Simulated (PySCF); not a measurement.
Gas-phase reaction: 3 GeH4 ⇌ Ge3H8 + 2 H2

Energies from PySCF, thermal terms from the rigid-rotor harmonic-oscillator model, ideal gas at 1 bar. † marks an energy on the PBE0/def2-TZVP geometry and frequencies; other levels use their own. 6-31G* has spherical d functions here. All species are closed-shell singlets. B3LYP is the form with VWN-RPA correlation. Ge: all electrons, no relativistic terms. The harmonic model lacks anharmonicity and excited electronic states, which grow with temperature; levels with a mode under 35 cm⁻¹ are left out. Internal rotation in Ge3H8 is treated as a harmonic vibration of one conformer, which makes the entropy rough.

ΔH° and ΔS° at 298 K: B3LYP/6-31G* -25 kJ, -2 J/K; B3LYP/def2-TZVP† -19 kJ, -4 J/K; HF/6-31G* 16 kJ, -8 J/K.

Q: With the heat capacities included, give log10 K (1 bar) at 600, 1000, 1800, 2000, 2500 K from B3LYP/6-31G*, B3LYP/def2-TZVP†, HF/6-31G*.

A: 
```
T (K)  B3LYP/6-31G*  B3LYP/def2-TZVP†  HF/6-31G*
-----  ------------  ----------------  ---------
600             2.5               1.9       -1.3
1000            2.2               1.8       -0.1
1800            2.2               2.0        0.9
2000            2.3               2.0        1.0
2500            2.3               2.1        1.3
```
